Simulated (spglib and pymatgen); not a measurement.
Space group P-62m (No. 189); a = b = 7.5838 Å, c = 3.7948 Å, α = β = 90.00°, γ = 120.00°

```
atom  site  symmetry       x       y       z
----  ----  --------  ------  ------  ------
Tb      3g       m2m  0.5931  0.5931  0.5000
Sn      3f       m2m  0.2622  0.2622  0.0000
Rh      2c      -6..  0.3333  0.6667  0.0000
Rh      1b      -62m  0.0000  0.0000  0.5000
```

All Rh atoms are moved by 0.15 Å along [110], the rest is kept.

**Question.** What space group results, and how do the sites split?

**Answer.** Orthorhombic, point group mm2 (order 4, from 12), Pearson symbol oS18. Geometry alone; nothing is said of energy. Sites in one of the equivalent settings:

Space group Amm2 (No. 38); a = 3.795 Å, b = 13.136 Å, c = 7.584 Å, α = β = γ = 90.00°

```csv
atom,site,symmetry,x,y,z
Tb,4e,m..,0.5000,0.2034,0.2034
Tb,2b,mm2,0.5000,0.5000,0.0931
Sn,4d,m..,0.0000,0.3689,0.3689
Sn,2a,mm2,0.0000,0.0000,0.2622
Rh,4d,m..,0.0000,0.3333,0.0198
Rh,2b,mm2,0.5000,0.5000,0.5198
```

Structure: Materials Project mp-1084759, relaxed with DFT. (spglib and pymatgen; tolerance 0.01 Å.)
